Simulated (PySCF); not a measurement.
Gas-phase reaction: 2 InBr3 + 2 HOBr → 2 InH + O2 + 4 Br2

Energies from PySCF, thermal terms from the rigid-rotor harmonic-oscillator model, ideal gas at 1 bar. † marks an energy on the PBE0/def2-TZVP geometry and frequencies; other levels use their own. Open shells (unrestricted): O2 (multiplicity 3); the rest are closed-shell singlets. B3LYP is the form with VWN-RPA correlation. In: scalar-relativistic def2 core potential, no spin-orbit coupling. Br: all electrons, no relativistic terms. InH: computed as isolated molecules; such fragments, hydroxides, amides, oligomers or adducts are transient or little studied in the gas. The harmonic model lacks anharmonicity and excited electronic states, which grow with temperature; levels with a mode under 35 cm⁻¹ are left out. Soft modes under 120 cm⁻¹ make the harmonic entropy rough for InBr3.

```json
[
 {"level": "B3LYP/def2-TZVP†", "ΔE electronic, kJ": "1102", "ΔH°(298 K), kJ": "1062", "ΔS°(298 K), J/K": "356", "ΔG°(800 K), kJ": "780"},
 {"level": "BLYP/def2-TZVP†", "ΔE electronic, kJ": "1034", "ΔH°(298 K), kJ": "994", "ΔS°(298 K), J/K": "356", "ΔG°(800 K), kJ": "712"},
 {"level": "HF/def2-TZVP†", "ΔE electronic, kJ": "1165", "ΔH°(298 K), kJ": "1125", "ΔS°(298 K), J/K": "356", "ΔG°(800 K), kJ": "843"},
 {"level": "PBE/def2-SVP", "ΔE electronic, kJ": "1085", "ΔH°(298 K), kJ": "1047", "ΔS°(298 K), J/K": "353", "ΔG°(800 K), kJ": "766"},
 {"level": "PBE/def2-TZVP†", "ΔE electronic, kJ": "1112", "ΔH°(298 K), kJ": "1072", "ΔS°(298 K), J/K": "356", "ΔG°(800 K), kJ": "789"},
 {"level": "PBE0/def2-QZVP†", "ΔE electronic, kJ": "1179", "ΔH°(298 K), kJ": "1139", "ΔS°(298 K), J/K": "356", "ΔG°(800 K), kJ": "856"},
 {"level": "ωB97M-V/def2-TZVP†", "ΔE electronic, kJ": "1208", "ΔH°(298 K), kJ": "1168", "ΔS°(298 K), J/K": "356", "ΔG°(800 K), kJ": "886"},
 {"level": "ωB97X-V/def2-TZVP†", "ΔE electronic, kJ": "1213", "ΔH°(298 K), kJ": "1173", "ΔS°(298 K), J/K": "356", "ΔG°(800 K), kJ": "890"}
]
```
ΔH° is lowest at BLYP/def2-TZVP† and highest at ωB97X-V/def2-TZVP†. No reference value is set beside these.
